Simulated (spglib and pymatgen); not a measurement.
HoPO$_{4}$ structure problem

A powder of HoPO₄ is tetragonal.

Simulated powder pattern, Cu Kα, λ = 1.54184 Å (kinematic, ideal powder, no thermal factors, no anomalous dispersion; the 18 strongest lines at most, above 1 %, up to 2θ = 90°):

```csv
2θ (°),I/Imax (%)
19.67,61
26.03,100
32.84,28
35.19,69
37.14,22
42.37,22
47.35,14
50.41,22
52.09,55
53.54,14
54.82,11
60.47,13
65.70,16
68.26,11
70.55,9.7
74.40,11
77.96,14
89.67,12
```

### Question
What lattice and cell parameters give these lines?

### Answer
Centring I, a = b = 6.846 Å, c = 6.000 Å, α = β = γ = 90.00°. Lines: 19.67° (101), 26.03° (200), 32.84° (211), 35.19° (112), 37.14° (220), 42.37° (301), 47.35° (103), 50.41° (321), 52.09° (312), 53.54° (400), 54.82° (213), 60.47° (420), 65.70° (332), 68.26° (204), 70.55° (431)+(501), 74.40° (224), 77.96° (512), 89.67° (532). The structure behind the pattern has space group I4₁/amd, origin choice 1 (No. 141); the lines alone need not fix it.

Structure: Materials Project mp-4104, relaxed with DFT. Analysis: spglib and pymatgen, 0.01 Å.
